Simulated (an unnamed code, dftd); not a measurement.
Reaction: C4H6 (SMILES C=C=CC) → C4H6 (SMILES C1[C@H]2C[C@@H]12)
Each species at its own B3LYP-D3(BJ)/def2-TZVP minimum (unnamed code).

Quantity: isomerisation energy (electronic), in kJ/mol. Open shells are spin-unrestricted; no spin-orbit coupling. Correlated methods leave the cores frozen. Rows without X2C or -DK are non-relativistic. CBS(X,Y): correlation extrapolated as X^-3, Hartree-Fock from the larger set. A bracket is a step between two methods taken in the basis named. Functionals run without relativity, which enters their misses. Double hybrids freeze cores in their MP2 part. '+ core + X2C': CCSD(T) terms for core correlation (cc-pwCVTZ) and scalar relativity (cc-pVTZ-DK).

```csv
level,program,isomerisation energy (kJ/mol),difference against the last row
HF/cc-pVQZ,unnamed code,83.4,23.9
CAM-B3LYP/def2-TZVPD,unnamed code,67.3,7.8
B2GP-PLYP-D4/def2-TZVPD,unnamed code + dftd4,63.8,4.3
MP2/cc-pVQZ,unnamed code,35.9,-23.6
CCSDT(Q)/cc-pVDZ,unnamed code,60.9,1.4
"CCSD(T)/CBS(cc-pVTZ,cc-pVQZ) + [CCSDT(Q) - CCSD(T)]/cc-pVDZ + core + X2C",unnamed code,59.5,0.0
```
